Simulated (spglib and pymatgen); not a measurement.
Space group Pnma (No. 62); a = 9.912 Å, b = 3.310 Å, c = 11.651 Å, α = 90.00°, β = 90.00°, γ = 90.00°

```json
[
 {"atom": "Sr", "site": "4c", "symmetry": ".m.", "x": "0.2463", "y": "0.7500", "z": "0.3492"},
 {"atom": "Lu", "site": "4c", "symmetry": ".m.", "x": "0.0732", "y": "0.7500", "z": "0.1120"},
 {"atom": "Lu", "site": "4c", "symmetry": ".m.", "x": "0.4215", "y": "0.2500", "z": "0.1087"},
 {"atom": "O", "site": "4c", "symmetry": ".m.", "x": "0.0186", "y": "0.2500", "z": "0.7168"},
 {"atom": "O", "site": "4c", "symmetry": ".m.", "x": "0.4255", "y": "0.2500", "z": "0.4244"},
 {"atom": "O", "site": "4c", "symmetry": ".m.", "x": "0.1210", "y": "0.2500", "z": "0.4800"},
 {"atom": "O", "site": "4c", "symmetry": ".m.", "x": "0.2096", "y": "0.2500", "z": "0.1679"}
]
```

**Question.** Decompose the zone-centre vibrations into irreducible representations and say which are IR or Raman active.

**Answer.** Point group mmm, 28 atoms in the primitive cell, 84 modes. Γ = 14Ag + 7B1g + 14B2g + 7B3g + 7Au + 14B1u + 7B2u + 14B3u. Acoustic: B1u + B2u + B3u. IR active: 13B1u + 6B2u + 13B3u. Raman active: 14Ag + 7B1g + 14B2g + 7B3g. Silent: 7Au. (Labels as in phonopy's character tables, standard setting.)

Coordinates from mp-772820 of the Materials Project (computed, not measured). Analysis: spglib and pymatgen, 0.01 Å.
